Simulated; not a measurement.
# What AlSiPb (built on the sites of a database entry of SrAlSi) distorts into, part 2 of 2

Aim: this structure of AlSiPb (built on the sites of a database entry of SrAlSi) is to be tested for unstable modes, and one is followed downhill.

DFT PBEsol, scalar-relativistic, plane waves, PAW.

So far, highest frequency on the path or at a solved wavevector (cm⁻¹): step 2 (phonons on a q mesh) 415. Also lowest frequency on the path (cm⁻¹): step 2 -87.5.

The structure was built from a prototype and need not be the compound's stable phase.

### Step 6. Relaxation from the frozen mode

Starting from the lowest point found, all atoms and the cell are let go, so that strain and other modes of the same symmetry can join in.

The input, input.yaml:

```yaml
crystal:
  lattice:
    - [-4.2500517568, 3.3196e-06, 0.0]
    - [-2.1250287532, -3.680651129, -4.3372265115]
    - [-2.1250287532, -3.680651129, 4.3372265115]
  atoms:
    - { symbol: Pb, position: [0.0502545652, 0.4497454348, 0.4497454348] }
    - { symbol: Pb, position: [-0.0502545652, 1.0502545652, 1.0502545652] }
    - { symbol: Al, position: [0.6666666667, 0.014164707, 0.6525019597] }
    - { symbol: Al, position: [0.6666666667, 0.6525019597, 0.014164707] }
    - { symbol: Si, position: [0.3333333333, 0.9016826689, 0.4316506645] }
    - { symbol: Si, position: [0.3333333333, 0.4316506645, 0.9016826689] }
kpoints:
  mp_grid: { grid: [8, 8, 8] }
hamiltonian:
  xc: pbesol
scf:
  occupations: { method: methfessel_paxton, width: 0.15 }
output:
  forces: true
  stress: true
  eigenvalues: true
relax:
  adjacent_minimum: "off"
  f_tol: 0.002
  max_steps: 120
  cell: { stress_tol: 0.03 }
```

The run is started by

```bash
> dft run input.yaml --threads 8 --pin off --max-ram 14336MiB --backend cpu --events-out ev --progress --plain --runs-dir out
```

Numbers of over 12 decimals in the logs are rounded to 6 here.

Log:

```text
[...]
Crystal: 6 atoms, lattice volume = 135.694 Å³
Basis set: ecut = 420 eV, 2649 PW (Γ), exchange–correlation on 60×90×90 points (8 copies of the dense FFT grid, shifted against one another)
Bands: 27, of which v1, the nominal top of the filled ones, is band 21 counted from 1 (20 counted from 0)
Symmetry: 4 space group operations
[...]
k-points: 95 of 512 (time reversal used)
[...]
SCF iter   1: F=—  HF=-25800.522688 eV  |F-HF|=—  |Δ(HF+E_count)|=         —  Δρ=2.43e-3  dr2=1.77e-2  ethr=1.77e-3  ⟨swp⟩=7.3  Hψ=13513  notcnv=0
[...]
SCF iter   7: F=-25800.516162 eV  HF=-25800.516162 eV  |F-HF|=9.22e-9  |Δ(HF+E_count)|=   9.44e-8  S|Δr|=    0.00e0  Δρ=2.48e-6  dr2=1.40e-8  ethr=2.38e-10  ⟨swp⟩=9.1  Hψ=12830  notcnv=0
SCF 1 converged in 7 iterations: F = -25800.516162 eV  dr2 = 1.40e-8
[...]
relax step   1: F+E_penalty+E_count = -25800.51616235 eV  Δ(F+E_penalty+E_count) = +0.000e0 eV  max|allowed force component| = 2.838e-1 eV/Å  Δτ_max = 0.0000 Å  P = -1.373 GPa  Ω = 135.694 Å³  (7 SCF iters, dr2 threshold 1.00e-7 eV, accepted)
Crystal: 6 atoms, lattice volume = 131.484 Å³
Basis set: ecut = 420 eV, 2549 PW (Γ), exchange–correlation on 60×90×90 points (8 copies of the dense FFT grid, shifted against one another)
[...]
iter 1 solved again at ethr=5.24e-5 eV; its pass at ethr=3.10e-3 eV (dr2=2.20e-2 eV) is discarded
[...]
SCF iter   5: F=-25800.576787 eV  HF=-25800.576787 eV  |F-HF|=1.43e-7  |Δ(HF+E_count)|=   9.55e-7  S|Δr|=    0.00e0  Δρ=1.51e-5  dr2=4.74e-7  ethr=1.43e-9  ⟨swp⟩=5.8  Hψ=14134  notcnv=0
SCF 2 converged in 5 iterations: F = -25800.576787 eV  dr2 = 4.74e-7
relax step   2: F+E_penalty+E_count = -25800.57678694 eV  Δ(F+E_penalty+E_count) = -6.062e-2 eV  max|allowed force component| = 1.753e-1 eV/Å  Δτ_max = 0.1048 Å  P = +0.376 GPa  Ω = 131.484 Å³  energy of the carried Pulay correction = +7.315e-4 eV  (5 SCF iters, dr2 threshold 6.00e-7 eV, accepted)
Crystal: 6 atoms, lattice volume = 129.220 Å³
Basis set: ecut = 420 eV, 2521 PW (Γ), exchange–correlation on 60×90×90 points (8 copies of the dense FFT grid, shifted against one another)
[...]
SCF iter   6: F=-25800.615369 eV  HF=-25800.615369 eV  |F-HF|=3.25e-8  |Δ(HF+E_count)|=   1.05e-7  S|Δr|=    0.00e0  Δρ=6.92e-6  dr2=9.56e-8  ethr=1.43e-9  ⟨swp⟩=7.6  Hψ=13247  notcnv=0
SCF 3 converged in 6 iterations: F = -25800.615369 eV  dr2 = 9.56e-8
relax step   3: F+E_penalty+E_count = -25800.61536851 eV  Δ(F+E_penalty+E_count) = -3.858e-2 eV  max|allowed force component| = 1.983e-1 eV/Å  Δτ_max = 0.1694 Å  P = +1.213 GPa  Ω = 129.220 Å³  energy of the carried Pulay correction = +1.134e-3 eV  (6 SCF iters, dr2 threshold 6.00e-7 eV, accepted)
[...]
relax step   4: F+E_penalty+E_count = -25800.63433429 eV  Δ(F+E_penalty+E_count) = -1.897e-2 eV  max|allowed force component| = 2.870e-2 eV/Å  Δτ_max = 0.0663 Å  P = +0.580 GPa  Ω = 129.839 Å³  energy of the carried Pulay correction = +1.024e-3 eV  (5 SCF iters, dr2 threshold 6.00e-7 eV, accepted)
[...]
relax step   5: F+E_penalty+E_count = -25800.63701694 eV  Δ(F+E_penalty+E_count) = -2.683e-3 eV  max|allowed force component| = 2.118e-2 eV/Å  Δτ_max = 0.0160 Å  P = +0.049 GPa  Ω = 130.743 Å³  energy of the carried Pulay correction = +8.626e-4 eV  (4 SCF iters, dr2 threshold 6.00e-7 eV, accepted)
[...]
relax step   6: F+E_penalty+E_count = -25800.63735959 eV  Δ(F+E_penalty+E_count) = -3.427e-4 eV  max|allowed force component| = 9.233e-3 eV/Å  Δτ_max = 0.0081 Å  P = -0.005 GPa  Ω = 130.719 Å³  energy of the carried Pulay correction = +8.668e-4 eV  (5 SCF iters, dr2 threshold 3.32e-8 eV, accepted)
[...]
relax step   7: F+E_penalty+E_count = -25800.63746637 eV  Δ(F+E_penalty+E_count) = -1.068e-4 eV  max|allowed force component| = 3.785e-3 eV/Å  Δτ_max = 0.0045 Å  P = +0.009 GPa  Ω = 130.642 Å³  energy of the carried Pulay correction = +8.804e-4 eV  (5 SCF iters, dr2 threshold 5.33e-9 eV, accepted)
[...]
relax step   8: F+E_penalty+E_count = -25800.63751398 eV  Δ(F+E_penalty+E_count) = -4.761e-5 eV  max|allowed force component| = 4.474e-3 eV/Å  Δτ_max = 0.0048 Å  P = +0.023 GPa  Ω = 130.563 Å³  energy of the carried Pulay correction = +8.945e-4 eV  (5 SCF iters, dr2 threshold 5.26e-9 eV, accepted)
[...]
relax step   9: F+E_penalty+E_count = -25800.63751422 eV  Δ(F+E_penalty+E_count) = -2.339e-7 eV  max|allowed force component| = 1.003e-3 eV/Å  Δτ_max = 0.0020 Å  P = -0.004 GPa  Ω = 130.609 Å³  energy of the carried Pulay correction = +8.863e-4 eV  (4 SCF iters, dr2 threshold 2.54e-9 eV, accepted)
[...]
SCF iter   5: F=-25800.637083 eV  HF=-25800.637083 eV  |F-HF|=1.82e-11  |Δ(HF+E_count)|=  7.28e-12  S|Δr|=    0.00e0  Δρ=5.55e-8  dr2=5.80e-12  ethr=1.00e-12  ⟨swp⟩=7.7  Hψ=13943  notcnv=0
SCF 10 converged in 5 iterations: F = -25800.637083 eV  dr2 = 5.80e-12
relax step  10: F+E_penalty+E_count = -25800.63708292 eV  Δ(F+E_penalty+E_count) = +4.313e-4 eV  max|allowed force component| = 9.961e-4 eV/Å  Δτ_max = 0.0000 Å  P = -0.010 GPa  Ω = 130.609 Å³  stress off target by 1.88e-2 GPa  SCF on the basis re-selected at this cell (its energy is not comparable with the rows above)  (5 SCF iters)
basis re-selected at this cell: Δ(F+E_penalty+E_count) = +4.313e-4 eV, ΔP = -0.006 GPa vs the last step (what re-selecting the basis moved, of the pressure what is left beyond the Pulay correction that the steps carried, after the strain that the cell walked since its last selection, with what the two solves' SCF thresholds leave and, on support functions, any second-order correction that the steps lacked; it is no m [...]
SCF converged after 5 iterations
[...]
Free energy (F): -25800.637083 eV
[...]
Internal energy: -25800.635899 eV  (E = F + TS)
E sigma→0 (E₀):  -25800.636787 eV
Entropy (-TS):   -0.001184 eV (-0.197 meV/atom)
Fermi energy:    8.965388 eV
[...]
--- Forces (eV/Å), atoms counted from 1 ---
  atom   1  Pb    -0.00000000    -0.00093785     0.00000000
  atom   2  Pb     0.00000000     0.00099609    -0.00000000
  atom   3  Al    -0.00000000    -0.00005957    -0.00021071
  atom   4  Al    -0.00000000    -0.00005957     0.00021071
  atom   5  Si     0.00000000     0.00003033    -0.00049279
  atom   6  Si     0.00000000     0.00003033     0.00049279
  max |Σ_I F_I| component: 2.41e-7 eV/Å
--- Stress (GPa, compression-positive) ---
       -0.015441       0.000000       0.000000
        0.000000       0.004115      -0.000000
        0.000000      -0.000000      -0.018792
  P = ⅓ Tr σ = -0.0100 GPa (-0.100 kbar)
--- Band table (eV; the first three rows and the last of 95) ---
  k-point 0: bands = [... 17 lower, 7.6145, 7.9844, 8.1661, 8.2410, 9.3353, 9.4484, 10.2029, 10.2842, ... 2 higher]
  k-point 1: bands = [... 17 lower, 7.1525, 7.8649, 8.0649, 8.6503, 9.5104, 9.5338, 10.2536, 10.4596, ... 2 higher]
  k-point 2: bands = [... 17 lower, 7.6612, 7.6735, 7.8406, 8.7641, 9.6237, 10.0101, 10.6560, 11.0689, ... 2 higher]
  k-point 94: bands = [... 17 lower, 6.1513, 6.4169, 6.6000, 7.6944, 7.7621, 10.5227, 10.9099, 11.0326, ... 2 higher]
--- Relaxed structure (9 steps of the walk, 9 accepted, 1 SCFs on fresh bases) ---
  F+E_penalty+E_count = -25800.63708292 eV   max|allowed force component| = 9.961e-4 eV/Å   (the final SCF, on the basis selected at the relaxed cell)
  cell:  # Å, volume = 130.6093 Å³
    - [-4.067424, 3.176922381401291e-6, 0]
    - [-2.033715, -3.785768, -4.241023]
    - [-2.033715, -3.785768, 4.241023]
  atoms:
    - { symbol: Pb, position: [0.051195, 0.448805, 0.448805] }
    - { symbol: Pb, position: [-0.090818, 1.090818, 1.090818] }
    - { symbol: Al, position: [0.665676, 0.00370984, 0.664939] }
    - { symbol: Al, position: [0.665676, 0.664939, 0.00370984] }
    - { symbol: Si, position: [0.354136, 0.866501, 0.425227] }
    - { symbol: Si, position: [0.354136, 0.425227, 0.866501] }
```

It took 39 s on 8 threads of Arm Neoverse V2, shared host; peak memory 0.72 GiB.

Step by step:

| step | energy less that of the first step (eV) | largest force component (eV/Å) | pressure (GPa) | volume (Å³) |
| --- | --- | --- | --- | --- |
| 1 | 0.0000 | 0.2838 | -1.37 | 135.69 |
| 2 | -0.0606 | 0.1753 | 0.38 | 131.48 |
| 3 | -0.0992 | 0.1983 | 1.21 | 129.22 |
| 4 | -0.1182 | 0.0287 | 0.58 | 129.84 |
| 5 | -0.1209 | 0.0212 | 0.05 | 130.74 |
| 6 | -0.1212 | 0.0092 | -0.01 | 130.72 |
| 7 | -0.1213 | 0.0038 | 0.01 | 130.64 |
| 8 | -0.1214 | 0.0045 | 0.02 | 130.56 |
| 9 | -0.1214 | 0.0010 | 0.00 | 130.61 |
| 10* | -0.1209 | 0.0010 | -0.01 | 130.61 |

Relaxation steps marked * repeat the geometry before them on a plane-wave basis chosen anew for their cell, so energy and pressure can jump there.

Forces are held to the 4 operations that the run works with; a distortion that breaks them can't arise in this run.

```
conventional cell, symmetrised  before  after  change
                         a (Å)   4.250  4.067  -4.3 %
                         b (Å)   8.674  8.482  -2.2 %
                         c (Å)   7.361  7.572  +2.9 %
              volume (Å³/atom)   22.62  21.77  -3.7 %
```

The atoms that moved most (Å, as changes of fractional coordinates times the final cell):

| atom | dx | dy | dz | length |
| --- | --- | --- | --- | --- |
| Pb2 | 0.000 | -0.307 | 0.000 | 0.307 |
| Si5 | 0.000 | 0.158 | 0.122 | 0.199 |
| Si6 | 0.000 | 0.158 | -0.122 | 0.199 |
| Al3 | 0.000 | -0.008 | 0.097 | 0.097 |
| Al4 | 0.000 | -0.008 | -0.097 | 0.097 |
| Pb1 | 0.000 | 0.007 | 0.000 | 0.007 |

The relaxed structure:

```xyz
6
Lattice="-4.0674 0.0000 0.0000 -2.0337 -3.7858 -4.2410 -2.0337 -3.7858 4.2410" Properties=species:S:1:pos:R:3 pbc="T T T"
Pb   -2.0337   -3.3981    0.0000
Pb   -4.0674   -8.2592    0.0000
Al   -4.0674   -2.5313    2.8043
Al   -4.0674   -2.5313   -2.8043
Si   -4.0674   -4.8902   -1.8715
Si   -4.0674   -4.8902    1.8715
```

Numbers from this step:

* pressure: -0.01004 GPa
* volume per atom: 21.77 Å³

The distorted start has space group Imm2; the relaxation ends in Imm2.

### Step 7. The new phase in its own primitive cell

The relaxed structure is symmetrised, reduced to its primitive cell and relaxed tightly, as its phonons need.

input.yaml, the sections that differ from step 6:

```yaml
crystal:
  lattice:
    - [-2.0337119815, 4.2410226173, 3.7857695516]
    - [2.0337119815, -4.2410226173, 3.7857695516]
    - [2.0337119815, 4.2410226173, -3.7857695516]
  atoms:
    - { symbol: Pb, position: [0.4488053042, 0.9488053042, 0.5] }
    - { symbol: Pb, position: [0.0908181176, 0.0908181176, 0.0] }
    - { symbol: Al, position: [0.0037098351, 0.3343243586, 0.6693854765] }
    - { symbol: Al, position: [0.664938882, 0.3343243586, 0.3306145235] }
    - { symbol: Si, position: [0.8665010277, 0.6458639306, 0.2206370971] }
    - { symbol: Si, position: [0.4252268335, 0.6458639306, 0.7793629029] }
relax:
  adjacent_minimum: "off"
  f_tol: 0.001
  max_steps: 60
  cell: { stress_tol: 0.01 }
# kpoints, hamiltonian, scf, output: as in step 6
```

Log:

```text
[...]
Crystal: 6 atoms, lattice volume = 130.609 Å³
Basis set: ecut = 420 eV, 2553 PW (Γ), exchange–correlation on 90×90×90 points (8 copies of the dense FFT grid, shifted against one another)
Bands: 27, of which v1, the nominal top of the filled ones, is band 21 counted from 1 (20 counted from 0)
Symmetry: 4 space group operations
[...]
k-points: 95 of 512 (time reversal used)
[...]
- [2.033447, -4.240038, 3.786272]
    - [2.033447, 4.240038, -3.786272]
  atoms:
    - { symbol: Pb, position: [0.448846, 0.948846, 0.500000] }
    - { symbol: Pb, position: [0.090769, 0.090769, -2.7932291219228945e-19] }
    - { symbol: Al, position: [0.00373032, 0.334332, 0.669399] }
    - { symbol: Al, position: [0.664933, 0.334332, 0.330601] }
    - { symbol: Si, position: [0.866519, 0.645861, 0.220659] }
    - { symbol: Si, position: [0.425202, 0.645861, 0.779341] }
[key lines of the parts left out:]
SCF converged after 5 iterations
Free energy (F): -25800.637086 eV
Fermi energy:    8.968691 eV
P = ⅓ Tr σ = 0.0028 GPa (0.028 kbar)
```

Wall time 11 s (8 threads); peak memory 0.72 GiB; 86 s of CPU time.

Little changed from the start: no atom moved by 0.005 Å and no cell edge by 0.1 %.

Numbers from this step:

| Property | Result |
| --- | --- |
| pressure | 0.002814 GPa |
| volume per atom | 21.76 Å³ |

The largest force component left is 0.65 meV/Å and the pressure is 0.003 GPa, within the tolerances set. The cell now holds 21.76 Å³/atom.

### Step 8. Modes of the new phase, k-mesh 8×8×8

A relaxed structure may still be a saddle point, so its zone-centre modes are computed. No field response is asked, since the mesh shows no gap.

The input, input.yaml:

```yaml
crystal:
  lattice:
    - [-2.0334466932, 4.2400375326, 3.786272319]
    - [2.0334466932, -4.2400375326, 3.786272319]
    - [2.0334466932, 4.2400375326, -3.786272319]
  atoms:
    - { symbol: Pb, position: [0.4488464866, 0.9488464866, 0.5] }
    - { symbol: Pb, position: [0.0907690987, 0.0907690987, 0.0] }
    - { symbol: Al, position: [0.0037303207, 0.334331686, 0.6693986347] }
    - { symbol: Al, position: [0.6649330514, 0.334331686, 0.3306013653] }
    - { symbol: Si, position: [0.866519086, 0.6458605214, 0.2206585646] }
    - { symbol: Si, position: [0.4252019568, 0.6458605214, 0.7793414354] }
kpoints:
  mp_grid: { grid: [8, 8, 8] }
hamiltonian:
  xc: pbesol
scf:
  occupations: { method: methfessel_paxton, width: 0.15 }
output:
  eigenvalues: true
phonons:
  method: dfpt
```

Log:

```text
zone centre: on kpoints.mp_grid the ground state, and the responses unless they are solved on pairs of k-points, stand on 150 of the mesh's 512 k-points, reduced under 2 symmetry operations, with k and −k counted as one. Each operation leaves every solved displacement unchanged or reverses it
[...]
Crystal: 6 atoms, lattice volume = 130.579 Å³
Basis set: ecut = 420 eV, 2553 PW (Γ), exchange–correlation on 90×90×90 points (8 copies of the dense FFT grid, shifted against one another)
Bands: 27, of which v1, the nominal top of the filled ones, is band 21 counted from 1 (20 counted from 0)
Symmetry: 4 space group operations
k-points: 150 of 512 (irreducible under 2 space group operations, time reversal used)
[...]
SCF iter   1: F=—  HF=-25800.642846 eV  |F-HF|=—  |Δ(HF+E_count)|=         —  Δρ=2.42e-3  dr2=1.61e-2  ethr=1.77e-3  ⟨swp⟩=7.3  Hψ=21377  notcnv=0
[...]
SCF iter  10: F=-25800.637086 eV  HF=-25800.637086 eV  |F-HF|=7.28e-12  |Δ(HF+E_count)|=  1.46e-11  S|Δr|=    0.00e0  Δρ=2.59e-8  dr2=1.67e-12  ethr=1.00e-12  ⟨swp⟩=10.6  Hψ=23076  notcnv=0
SCF 1 converged in 10 iterations: F = -25800.637086 eV  dr2 = 1.67e-12
[...]
DFPT response loops at Γ: preconditioner auto → Kerker (q_TF=auto, 2.258 Å⁻¹) (partly filled bands, converged f_vac=0.000); β = 1.00, the filter's whole step (`scf.mixing.beta` (0.50) is not read by the response loops under this deck's `scf.mixing.preconditioner`; to damp them name `kerker` or `kerker_dos`, under which they read `scf.mixing.beta`, and type it under 1.00, their step now; both keys bind the ground state too); Broyden in place of MSR1
SCF converged after 10 iterations
[...]
Free energy (F): -25800.637086 eV
[...]
Internal energy: -25800.635899 eV  (E = F + TS)
E sigma→0 (E₀):  -25800.636789 eV
Entropy (-TS):   -0.001186 eV (-0.198 meV/atom)
Fermi energy:    8.968691 eV
[...]
--- Band table (eV; the first three rows and the last of 150) ---
  k-point 0: bands = [... 17 lower, 7.6153, 7.9884, 8.1688, 8.2423, 9.3393, 9.4527, 10.2058, 10.2877, ... 2 higher]
  k-point 1: bands = [... 17 lower, 6.5969, 7.2505, 7.5862, 7.6727, 9.1299, 9.4720, 10.7982, 11.6708, ... 2 higher]
  k-point 2: bands = [... 17 lower, 5.9647, 6.2817, 6.6472, 8.1001, 9.3463, 9.9854, 11.5711, 12.4593, ... 2 higher]
  k-point 149: bands = [... 17 lower, 8.5936, 8.7000, 8.9602, 10.2018, 10.2081, 10.5027, 10.6354, 11.2191, ... 2 higher]
--- Phonons (Γ-DFPT): 12 representative perturbations + reference, on 150 of 512 k-points (Σ response iterations 36) ---
  k mesh reduced under 2 symmetry operations, with k and −k counted as one. Each operation leaves every solved displacement unchanged or reverses it
  ASR residual: 3.487e-5 → 0.000e0 eV/Å²; symmetrization residual: 1.142e-5 eV/Å²
  ASR residual per site (eV/Å²): 2.95e-5 3.49e-5 2.30e-5 2.30e-5 9.00e-6 9.00e-6
  Γ frequencies (cm⁻¹): 0.00 0.00 0.00 48.08 48.73 62.35 67.89 88.57 92.87 101.07 116.47 123.09 193.77 270.48 290.19 334.45 343.15 358.93
  non-analytic LO–TO correction: not included (Born effective charges unavailable; polar crystals: no LO–TO splitting at Γ)
```

Wall time 1.7 min (8 threads); peak memory 2.2 GiB; 12 min of CPU time.

Numbers from this step:

| Property | Result |
| --- | --- |
| sum-rule residual before enforcement | 3.49e-5 eV/Å² |
| point group | mm2 |
| highest optical mode at the zone centre (no LO-TO term) | 358.9 cm⁻¹ |
| lowest optical zone-centre mode | 48.08 cm⁻¹ |

Patterns of degenerate modes are one choice out of their space. The modes at Γ (shares of kinetic energy by element, %):

```csv
mode,frequency (cm⁻¹),symmetry,Pb %,Al %,Si %
1,0.0,acoustic,79,10,11
2,0.0,acoustic,79,10,11
3,0.0,acoustic,79,10,11
4,48.1,B1,91,5,5
5,48.7,B2,98,2,1
6,62.4,A1,91,2,7
7,67.9,B1,30,33,37
8,88.6,A1,21,37,42
9,92.9,B2,2,63,34
10,101.1,A2,0,54,46
11,116.5,A1,6,4,90
12,123.1,B2,20,16,64
13,193.8,A1,3,95,3
14,270.5,B2,1,71,28
15,290.2,B2,0,37,62
16,334.4,A2,0,46,54
17,343.1,B1,0,52,48
18,358.9,A1,0,53,47
```

Displacements in mode 4 (48.1 cm⁻¹), the largest set to 1:
```
Pb1  1.00  0.00  0.00
Pb2 -0.71  0.00  0.00
Al3 -0.54  0.00  0.00
Al4 -0.54  0.00  0.00
Si5 -0.54  0.00  0.00
Si6 -0.54  0.00  0.00
```

Displacements in mode 11 (116.5 cm⁻¹), the largest set to 1:
```
Pb1  0.00  0.00 -0.14
Pb2  0.00  0.00  0.04
Al3  0.00 -0.22 -0.03
Al4  0.00  0.22 -0.03
Si5  0.00  1.00  0.38
Si6  0.00 -1.00  0.38
```

Before it was imposed, the acoustic sum rule was missed by 3.5e-5 eV/Å². Small misses are needed for a sound result but don't prove that mesh and cutoff are converged. The lowest optical mode is real, 48.1 cm⁻¹.

### Step 9. The phases reached

The phases reached along the modes that were followed are set side by side.

Energies are those of the first relaxation, on the mesh of the frozen mode; space group, volume and gap are those of the last relaxation. Phases, by row:

```
               mode frozen in  space group  energy from parent (meV/atom)  volume (Å³/atom)  gap on mesh (eV)  lowest zone-centre optical mode (cm⁻¹)  largest shift (Å)
                       parent        P-6m2                              0             22.62                 0                                       –                  –
   q = (0, 0, -0.5), 87i cm⁻¹        P-6m2                           -9.6             22.62                 0                                    39.9              0.295
q = (0, -0.5, -0.5), 33i cm⁻¹         Imm2                         -35.76             21.76                 0                                    48.1              0.688
```

### Step 10. Results

```yaml
unstable_mode_of_the_parent: q = (0, -0.5, -0.5), 33i cm⁻¹
depth_at_the_lowest_point_sampled: 15.5 meV/atom
largest_atomic_shift_at_that_point: 0.6 Å
space_group_reached_within_0p01_a: Imm2
energy_gained_over_the_parent_first_relaxation_on_the_mesh_of_the_frozen_mode: 35.8 meV/atom
volume_per_atom_phase_reached: 21.8 Å³
lowest_optical_zone_centre_mode_phase_reached: 48.1 cm⁻¹
highest_optical_mode_at_the_zone_centre_no_lo_to_term_phase_reached: 359 cm⁻¹
```

What this shows: Along this mode the structure falls into Imm2, 35.8 meV/atom below the parent. At the parent's cell the well is 15.54 meV/atom deep on the steps tried, with its lowest point at a shift of 0.6 Å. That is the last step tried, so the steps alone don't bracket the bottom of the well. Relaxing atoms and cell changes the gain by +20.22 meV/atom against the lowest step (energies at zero smearing). The new phase has no imaginary mode at the zone centre of its cell; other wavevectors were not checked. Of the 2 patterns followed to their end from this parent, this one reaches the lowest energy. Each path keeps the symmetry of its pattern, so a lower phase may lie along a pattern not tried. The q mesh stands for a supercell only 8.5 Å across, so branches between the solved wavevectors are rough. With no gap, or one that is small against the smearing, the frequencies hang on the k mesh and the smearing, most of all near Kohn anomalies. The phonon runs are without spin polarisation, although the cell has an odd electron count. Spin-orbit coupling is left out, which can matter for the heavy elements here. A phonon run warned that its eigensolver left some bands unconverged in a pass. The starting cell was built on a prototype and not taken from a measurement, so the phase need not exist.

[Logs are printed without paths, hosts, clocks, repeated set-up lines and the standing remarks that a program may print on its own settings, such as how far it seeks lower states.]

[Hosts, paths, dates, database ids (printed as entryN), source tags and the programs' standing remarks are cut or masked in the printed files.]
